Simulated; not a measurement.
System: interstitial H in Si2N2O (Cmc2_1) (charge state +1). The step: one H atom jumps by itself; the atom moves 1.91 Å along (0.05, 0.32, -0.13) of the unit cell; the moving atom starts with neighbours N at 1.04 Å and ends with N at 1.04; O at 2.13; Si at 2.16 Å. DFT values are from the program (plane-wave PAW, 420 eV unless said) in a cell of 80 host sites, spin-restricted, static, with no finite-size correction. The charge state is imposed; whether it is stable for some Fermi level was not computed. Sites that were not tried may lie lower. For the PBE band: the saddle point's order was not checked.

| Level | Forward barrier (eV) | Cost of the band or of the saddle's single point |
|---|---|---|
| CHGNet universal potential (has no charge state), its own band | 1.39 | - |
| PBE, the Γ point alone, band relaxed | 1.57 | very roughly 7 core-minutes |
| PBE, a 2×2×2 k-point mesh shifted by half a step, same geometries | 1.55 | about 70 core-seconds (a rough figure) |
| r2SCAN at 500 eV, the Γ point alone, same geometries | [?] | about 30 core-seconds (a rough figure) |

Problem. What belongs in the gaps?

Solution. 
- r2SCAN at 500 eV, the Γ point alone, same geometries, Forward barrier (eV): 1.68

The program is an electronic-structure code.
